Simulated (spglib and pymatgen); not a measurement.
Space group P6₃/mmc (No. 194); a = b = 2.928 Å, c = 10.357 Å, α = β = 90.00°, γ = 120.00°

```tsv
atom	site	symmetry	x	y	z
B	2c	-6m2	0.3333	0.6667	0.2500
Pt	4f	3m.	0.6667	0.3333	0.1162
```

All Pt atoms are moved by 0.15 Å along [111], the rest is kept.

Task: Which space group has the crystal after this change?

Result: Monoclinic, point group m (order 2, from 24), Pearson symbol mS12. Sites in one of the equivalent settings:

Space group Cc (No. 9); a = 2.9283 Å, b = 5.0720 Å, c = 10.3572 Å, α = 90.00°, β = 90.00°, γ = 90.00°

```csv
atom,site,symmetry,x,y,z
B,4a,1,0.0000,0.6667,0.2500
Pt,4a,1,0.0139,0.3333,0.3977
Pt,4a,1,0.0139,0.3333,0.1301
```

Coordinates from mp-1077788 of the Materials Project (computed, not measured). Worked out with spglib and pymatgen to 0.01 Å.
